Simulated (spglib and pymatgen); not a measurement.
Total pair distribution g(r) of the ideal crystal, all pairs weighted alike, broadened by a Gaussian of σ = 0.08 Å:

```
r (Å) | g(r)
      1.5 |  0.00
      1.6 |  0.04
      1.7 | ### 0.36
      1.8 | ###### 0.65
      1.9 | ## 0.26
      2.0 | ### 0.29
      2.1 | ############### 1.57
      2.2 | ############################## 3.23
      2.3 | ######################### 2.68
      2.4 | ###### 0.69
      2.5 | # 0.06
      2.6 | ## 0.21
      2.7 | ####### 0.78
      2.8 | ########## 1.05
      2.9 | ########### 1.23
      3.0 | ############### 1.61
      3.1 | ################# 1.78
      3.2 | ##################### 2.25
      3.3 | ############# 1.35
      3.4 | ###### 0.59
      3.5 | ## 0.26
      3.6 | ## 0.22
      3.7 | ####### 0.77
      3.8 | ####### 0.76
      3.9 | ###### 0.63
      4.0 | ########## 1.06
      4.1 | ######### 1.01
      4.2 | ######## 0.82
      4.3 | ####### 0.70
      4.4 | ######## 0.84
      4.5 | ############ 1.31
      4.6 | ############## 1.48
      4.7 | ############ 1.26
      4.8 | ########### 1.14
      4.9 | ######### 0.93
      5.0 | ######## 0.86
      5.1 | ######## 0.83
      5.2 | ######### 0.93
      5.3 | ############ 1.26
      5.4 | ########### 1.21
      5.5 | ########## 1.08
      5.6 | ########## 1.10
      5.7 | ########## 1.08
      5.8 | ########### 1.19
      5.9 | ############ 1.28
      6.0 | ######### 0.92
```

Q: To which candidate does the pair distribution belong?
A) CeMg5Ru2, P4₂/ncm, origin choice 1 (No. 138), a = b = 9.7145 Å, c = 7.2626 Å, α = β = γ = 90.00°
B) Ce(BRu)4, I4₁/acd, origin choice 1 (No. 142), a = b = 7.5159 Å, c = 15.1825 Å, α = β = γ = 90.00°
C) Ce5Ge2Ru, Pnma (No. 62), a = 11.7596 Å, b = 8.7918 Å, c = 7.8274 Å, α = β = γ = 90.00°

A: B, Ce(BRu)4, I4₁/acd, origin choice 1 (No. 142), a = b = 7.5159 Å, c = 15.1825 Å, α = β = γ = 90.00°

Other candidates: Ce5Ge2Ru, DFT-relaxed, Materials Project mp-21651; CeMg5Ru2, DFT-relaxed, Materials Project mp-1199279.

Structure: Materials Project mp-1201565, relaxed with DFT. By spglib and pymatgen, symprec 0.01 Å.
